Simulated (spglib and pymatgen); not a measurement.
Space group P-1 (No. 2); a = 8.148 Å, b = 10.249 Å, c = 14.567 Å, α = 79.46°, β = 80.61°, γ = 85.26°

```tsv
atom	site	symmetry	x	y	z
La	2i	1	0.7786	0.3643	0.2617
La	2i	1	0.1588	0.5311	0.3025
La	2i	1	0.2372	0.3393	0.0809
La	2i	1	0.9497	0.0365	0.1751
La	2i	1	0.1761	0.1462	0.3603
C	2i	1	0.0412	0.2242	0.2174
C	2i	1	0.0929	0.3459	0.2420
I	2i	1	0.2497	0.8610	0.2724
I	2i	1	0.7998	0.0067	0.4129
I	2i	1	0.0947	0.6500	0.5262
I	2i	1	0.5391	0.1540	0.1991
I	2i	1	0.4244	0.3495	0.4232
I	2i	1	0.4939	0.5544	0.1350
I	2i	1	0.2491	0.0592	0.9976
I	2i	1	0.1923	0.3177	0.7279
I	2i	1	0.8807	0.3426	0.0007
```

Q: Do the factor-group analysis of the Γ-point phonons.

A: Point group -1, 32 atoms in the primitive cell, 96 modes. Γ = 48Ag + 48Au. Acoustic: 3Au. IR active: 45Au. Raman active: 48Ag. Silent: none. (Labels as in phonopy's character tables, standard setting.)

Q: Can this crystal be polar, piezoelectric or chiral, and how many independent tensor components has it?

A: Point group: -1
Centre of inversion: yes
Chiral (Sohncke) group: no
Spontaneous polarisation: forbidden
Dielectric tensor: 6 independent; non-zero ε11, ε22, ε33, ε23, ε13, ε12
Piezoelectric tensor: all zero
Elastic tensor: 21 independent; non-zero C11, C12, C13, C14, C15, C16, C22, C23, C24, C25, C26, C33, C34, C35, C36, C44, C45, C46, C55, C56, C66

(Cartesian frame: a along x, b in the xy plane; Voigt indices.)

Coordinates from mp-567320 of the Materials Project (computed, not measured). (spglib and pymatgen; tolerance 0.01 Å.)
